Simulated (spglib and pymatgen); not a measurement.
**Pr2Ge5Ru3 in Ibam**

Space group Ibam (No. 72); a = 10.0103 Å, b = 12.5585 Å, c = 5.8992 Å, α = β = γ = 90.00°

```
atom  site  symmetry       x       y       z
----  ----  --------  ------  ------  ------
Pr      8j       ..m  0.2682  0.1362  0.0000
Ge      4b       222  0.0000  0.5000  0.2500
Ge      8g       .2.  0.0000  0.2114  0.2500
Ge      8j       ..m  0.3310  0.4080  0.0000
Ru      4a       222  0.0000  0.0000  0.2500
Ru      8j       ..m  0.0946  0.3548  0.0000
```

Question: Do the factor-group analysis of the Γ-point phonons.

Answer: Point group mmm, 20 atoms in the primitive cell, 60 modes. Γ = 7Ag + 10B1g + 6B2g + 7B3g + 4Au + 7B1u + 9B2u + 10B3u. Acoustic: B1u + B2u + B3u. IR active: 6B1u + 8B2u + 9B3u. Raman active: 7Ag + 10B1g + 6B2g + 7B3g. Silent: 4Au. (Labels as in phonopy's character tables, standard setting.)

Structure: Materials Project mp-1188586, relaxed with DFT. Analysis: spglib and pymatgen, 0.01 Å.
